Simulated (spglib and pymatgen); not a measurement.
Simulated powder pattern, Fe Kα, λ = 1.93735 Å (kinematic, ideal powder, no thermal factors, no anomalous dispersion; the 14 strongest lines at most, above 1 %, up to 2θ = 90°):

```json
[
 {"2θ (°)": "17.46", "I/Imax (%)": "8.9"},
 {"2θ (°)": "28.69", "I/Imax (%)": "28"},
 {"2θ (°)": "33.78", "I/Imax (%)": "100"},
 {"2θ (°)": "35.33", "I/Imax (%)": "7.6"},
 {"2θ (°)": "41.03", "I/Imax (%)": "24"},
 {"2θ (°)": "50.83", "I/Imax (%)": "11"},
 {"2θ (°)": "54.16", "I/Imax (%)": "42"},
 {"2θ (°)": "59.42", "I/Imax (%)": "60"},
 {"2θ (°)": "67.30", "I/Imax (%)": "4.7"},
 {"2θ (°)": "70.13", "I/Imax (%)": "13"},
 {"2θ (°)": "74.74", "I/Imax (%)": "5.0"},
 {"2θ (°)": "81.93", "I/Imax (%)": "6.5"},
 {"2θ (°)": "84.59", "I/Imax (%)": "22"},
 {"2θ (°)": "88.99", "I/Imax (%)": "10"}
]
```

### Question
Pick the candidate that matches the pattern.
A) PbS, R3m, hexagonal axes (No. 160), a = b = 4.2253 Å, c = 10.3558 Å, α = β = 90.00°, γ = 120.00°
B) Bi2S3, Pnma (No. 62), a = 11.5936 Å, b = 3.9978 Å, c = 11.1606 Å, α = β = γ = 90.00°
C) In2Se3, P6₁ (No. 169), a = b = 7.2736 Å, c = 19.5425 Å, α = β = 90.00°, γ = 120.00°
D) In3S4, Fd-3m, origin choice 1 (No. 227), a = b = c = 11.0568 Å, α = β = γ = 90.00°

### Answer
D, In3S4, Fd-3m, origin choice 1 (No. 227), a = b = c = 11.0568 Å, α = β = γ = 90.00°

Other candidates: Bi2S3, DFT-relaxed, Materials Project mp-22856; In2Se3, DFT-relaxed, Materials Project mp-612740; PbS, DFT-relaxed, Materials Project mp-1057015.

Structure: Materials Project mp-556597, relaxed with DFT. (spglib and pymatgen; tolerance 0.01 Å.)
